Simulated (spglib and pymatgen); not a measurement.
Space group Pnma (No. 62); a = 7.683 Å, b = 4.105 Å, c = 10.115 Å, α = 90.00°, β = 90.00°, γ = 90.00°

```csv
atom,site,symmetry,x,y,z
Sm,4c,.m.,0.2285,0.2500,0.3418
Te,4c,.m.,0.0882,0.2500,0.6489
As,4c,.m.,0.0928,0.2500,0.0386
```

Q: List all atoms of the conventional cell.

A: 12 atoms, in fractional coordinates:

```json
[
 {"atom": "Sm", "x": "0.2285", "y": "0.2500", "z": "0.3418"},
 {"atom": "Sm", "x": "0.2715", "y": "0.7500", "z": "0.8418"},
 {"atom": "Sm", "x": "0.7285", "y": "0.2500", "z": "0.1582"},
 {"atom": "Sm", "x": "0.7715", "y": "0.7500", "z": "0.6582"},
 {"atom": "Te", "x": "0.0882", "y": "0.2500", "z": "0.6489"},
 {"atom": "Te", "x": "0.4118", "y": "0.7500", "z": "0.1489"},
 {"atom": "Te", "x": "0.5882", "y": "0.2500", "z": "0.8511"},
 {"atom": "Te", "x": "0.9118", "y": "0.7500", "z": "0.3511"},
 {"atom": "As", "x": "0.0928", "y": "0.2500", "z": "0.0386"},
 {"atom": "As", "x": "0.4072", "y": "0.7500", "z": "0.5386"},
 {"atom": "As", "x": "0.5928", "y": "0.2500", "z": "0.4614"},
 {"atom": "As", "x": "0.9072", "y": "0.7500", "z": "0.9614"}
]
```

The structure is the DFT-relaxed one (GGA, GGA+U or r2SCAN) of Materials Project entry mp-1208842. (spglib and pymatgen; tolerance 0.01 Å.)
